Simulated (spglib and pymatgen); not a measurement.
YCu₆ClO₈: one structure

This cell was written in a non-standard basis with a shifted origin.

```cif
data_ClCu6O8Y
_chemical_formula_sum 'Cl1 Cu6 O8 Y1'
_space_group_name_H-M_alt 'P 1'
_space_group_IT_number 1
_cell_length_a 6.57085
_cell_length_b 6.57085
_cell_length_c 6.57085
_cell_angle_alpha 120.000
_cell_angle_beta 120.000
_cell_angle_gamma 60.000
loop_
_space_group_symop_operation_xyz
  'x, y, z'
loop_
_atom_site_label
_atom_site_type_symbol
_atom_site_fract_x
_atom_site_fract_y
_atom_site_fract_z
_atom_site_occupancy
Cl1 Cl 0.68505 0.69572 0.63902 1
Cu1 Cu 0.18505 0.69572 0.63902 1
Cu2 Cu 0.68505 0.69572 0.13902 1
Cu3 Cu 0.18505 0.19572 0.63902 1
Cu4 Cu 0.68505 0.19572 0.63902 1
Cu5 Cu 0.68505 0.19572 0.13902 1
Cu6 Cu 0.18505 0.69572 0.13902 1
O1 O 0.32955 0.34022 0.57252 1
O2 O 0.61855 0.05122 0.28352 1
O3 O 0.04055 0.62922 0.28352 1
O4 O 0.75155 0.34022 0.99452 1
O5 O 0.32955 0.76222 0.99452 1
O6 O 0.04055 0.05122 0.70552 1
O7 O 0.32955 0.34022 0.99452 1
O8 O 0.04055 0.05122 0.28352 1
Y1 Y 0.18505 0.19572 0.13902 1
```

Task: Determine the space group and list the independent atoms.

Result: Cubic, point group m-3m, Pearson symbol cF64; the primitive cell holds 16 atoms. Sites, in one of the equivalent choices of origin:

Space group Fm-3m (No. 225); a = b = c = 9.293 Å, α = β = γ = 90.00°

```
atom  site  symmetry       x       y       z
----  ----  --------  ------  ------  ------
Y       4a      m-3m  0.0000  0.0000  0.0000
Cu     24d      m.mm  0.0000  0.2500  0.2500
Cl      4b      m-3m  0.5000  0.5000  0.5000
O      32f       .3m  0.1445  0.1445  0.1445
```

Coordinates from mp-1189828 of the Materials Project (computed, not measured). Worked out with spglib and pymatgen to 0.01 Å.
